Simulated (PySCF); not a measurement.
Gas-phase reaction: 2 TiCl₃NH₂ + NH₂ + 2 Cl = 2 TiCl₄.NH₃ + N

Energies from PySCF, thermal terms from the rigid-rotor harmonic-oscillator model, ideal gas at 1 bar. † marks an energy on the PBE0/def2-TZVP geometry and frequencies. Open shells (unrestricted): NH₂ (multiplicity 2), Cl (multiplicity 2, electronic degeneracy 6), N (multiplicity 4); the rest are closed-shell singlets. Spin-orbit splitting is ignored; it lowers the true energy and changes the entropy of Cl. B3LYP is the form with VWN-RPA correlation. Adducts (TiCl₄.NH₃) have no counterpoise correction, and HF, PBE, BLYP, B3LYP and PBE0 lack dispersion. TiCl₃NH₂, TiCl₄.NH₃: computed as isolated molecules; such fragments, hydroxides, amides, oligomers or adducts are transient or little studied in the gas. The harmonic model lacks anharmonicity and excited electronic states, which grow with temperature; levels with a mode under 35 cm⁻¹ are left out. Soft modes under 120 cm⁻¹ make the harmonic entropy rough for TiCl₃NH₂, TiCl₄.NH₃.

ΔH° and ΔS° at 298 K: B3LYP/def2-TZVP† -315 kJ, -336 J/K; HF/def2-TZVP† -362 kJ, -336 J/K; M06-2X/def2-TZVP† -400 kJ, -336 J/K; PBE/def2-TZVP† -349 kJ, -336 J/K.

**Question.** With the heat capacities included, give log10 K (1 bar) at 500, 1400, 1600, 1800, 2500 K from B3LYP/def2-TZVP†, HF/def2-TZVP†, M06-2X/def2-TZVP†, PBE/def2-TZVP†.

**Answer.** 
| T (K) | B3LYP/def2-TZVP† | HF/def2-TZVP† | M06-2X/def2-TZVP† | PBE/def2-TZVP† |
|---|---|---|---|---|
| 500 | 15.3 | 20.3 | 24.2 | 18.9 |
| 1400 | -5.7 | -3.9 | -2.5 | -4.4 |
| 1600 | -7.1 | -5.6 | -4.3 | -6.0 |
| 1800 | -8.2 | -6.8 | -5.7 | -7.2 |
| 2500 | -10.6 | -9.6 | -8.8 | -9.9 |
